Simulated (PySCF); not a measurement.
Gas-phase reaction: 5 GeH2F2 → Ge3H8 + 2 GeHF3 + 2 F2

Energies from PySCF, thermal terms from the rigid-rotor harmonic-oscillator model, ideal gas at 1 bar. † marks an energy on the PBE0/def2-TZVP geometry and frequencies; other levels use their own. 6-31G* has spherical d functions here. All species are closed-shell singlets. B3LYP is the form with VWN-RPA correlation. Ge: all electrons, no relativistic terms. GeH2F2, GeHF3: computed as isolated molecules; such fragments, hydroxides, amides, oligomers or adducts are transient or little studied in the gas. The harmonic model lacks anharmonicity and excited electronic states, which grow with temperature; levels with a mode under 35 cm⁻¹ are left out. Internal rotation in Ge3H8 is treated as a harmonic vibration of one conformer, which makes the entropy rough.

```json
[
 {"level": "B3LYP/6-31G*", "ΔE electronic, kJ": "1164", "ΔH°(298 K), kJ": "1158", "ΔS°(298 K), J/K": "-2", "ΔG°(1600 K), kJ": "1138"},
 {"level": "B3LYP/def2-TZVP†", "ΔE electronic, kJ": "1238", "ΔH°(298 K), kJ": "1232", "ΔS°(298 K), J/K": "-7", "ΔG°(1600 K), kJ": "1220"},
 {"level": "BLYP/def2-TZVP†", "ΔE electronic, kJ": "1193", "ΔH°(298 K), kJ": "1188", "ΔS°(298 K), J/K": "-7", "ΔG°(1600 K), kJ": "1176"},
 {"level": "HF/def2-TZVP†", "ΔE electronic, kJ": "1390", "ΔH°(298 K), kJ": "1384", "ΔS°(298 K), J/K": "-7", "ΔG°(1600 K), kJ": "1372"},
 {"level": "M06-2X/def2-TZVP†", "ΔE electronic, kJ": "1338", "ΔH°(298 K), kJ": "1332", "ΔS°(298 K), J/K": "-7", "ΔG°(1600 K), kJ": "1321"},
 {"level": "PBE/def2-SVP", "ΔE electronic, kJ": "1136", "ΔH°(298 K), kJ": "1130", "ΔS°(298 K), J/K": "-3", "ΔG°(1600 K), kJ": "1111"},
 {"level": "PBE0/def2-QZVP†", "ΔE electronic, kJ": "1225", "ΔH°(298 K), kJ": "1219", "ΔS°(298 K), J/K": "-7", "ΔG°(1600 K), kJ": "1207"},
 {"level": "PBE0/def2-TZVP", "ΔE electronic, kJ": "1210", "ΔH°(298 K), kJ": "1204", "ΔS°(298 K), J/K": "-7", "ΔG°(1600 K), kJ": "1192"},
 {"level": "r2SCAN/def2-TZVP†", "ΔE electronic, kJ": "1220", "ΔH°(298 K), kJ": "1214", "ΔS°(298 K), J/K": "-7", "ΔG°(1600 K), kJ": "1202"},
 {"level": "ωB97X-V/def2-TZVP†", "ΔE electronic, kJ": "1238", "ΔH°(298 K), kJ": "1232", "ΔS°(298 K), J/K": "-7", "ΔG°(1600 K), kJ": "1220"}
]
```
ΔH° is lowest at PBE/def2-SVP and highest at HF/def2-TZVP†. No reference value is set beside these.
